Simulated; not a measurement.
DFT, PBE, plane waves, the program's default PAW files: Li2CO3, atoms displaced (from the phase in space group 15, mp-3054) (Li4C2O6), 12 atoms. Basis and mesh were picked for this test and aren't claimed converged.

```yaml
cell: 4.83, 4.83, 6.08 Å; 110.2, 110.2, 61.9°
distance_to_the_nearest_atom: 1.19 to 1.91 Å
task: md
k mesh: 4×4×4
hamiltonian.xc: pbe
kind_of_files: paw
scf.occupations.method: fermi_dirac
scf.occupations.width: 0.05 eV
output.forces: true
md.timestep: 1 fs
md.n_steps: 12
md.ensemble: nve
md.temperature: 600 K
md.initial_velocities: maxwell_boltzmann
md.seed: 7
binding of workers (--pin): off
k-point pools (--kpoint-pools): 1
memory maximum (--max-ram): 8GiB
accuracy: medium (default)
basis.precision: auto (default)
basis.xc_grid: 2 (default)
scf.mixing.preconditioner: auto (default)
scf.convergence.dr2_threshold: 1.2e-08 (default)
scf.lower_state_search: light (default)
k-points after symmetry: 36
bands_at_the_start: 40
electrons: 56
plane waves at Γ: 2225
cutoff (eV): 420
FFT grid: 36×36×45
symmetry_operations: 1
```

One run each.

All on 4 threads. Base settings, kept where nothing else is said: scf.eigensolver.kind = auto (default), scf.mixing.algorithm = auto (default) (md.density_extrapolation not set). The settings tried:
- scf.mixing.algorithm = broyden
- scf.eigensolver.kind = davidson
- the base settings
- scf.mixing.algorithm = anderson
- md.density_extrapolation = none
- md.density_extrapolation = second_order
- md.density_extrapolation = transplant

Task: Which settings need the fewest SCF iterations (all cycles of the run, searches included), which the most, and do any fail to converge?

Result: Fewest SCF iterations (all cycles of the run, searches included): md.density_extrapolation = second_order (63). Most among those that reach the base run's result: md.density_extrapolation = none (117). All converged. In the base run the program took: scf.mixing.algorithm MSR1, scf.eigensolver.kind band_cg, --slots 4.

```
setting                                  SCF iterations (all cycles of the run, searches included)  applications of H to a band        end
---------------------------------------  ---------------------------------------------------------  ---------------------------  ---------
md.density_extrapolation = second_order                                                         63                       237192  converged
the base settings                                                                               83                       264823  converged
scf.mixing.algorithm = broyden                                                                  83                       264177  converged
scf.mixing.algorithm = anderson                                                                 83                       264656  converged
scf.eigensolver.kind = davidson                                                                 85                       334764  converged
md.density_extrapolation = transplant                                                           96                       294182  converged
md.density_extrapolation = none                                                                117                       353730  converged
```

An iteration's cost differs between solvers, so these counts don't give the time.

Keys are those of the program.
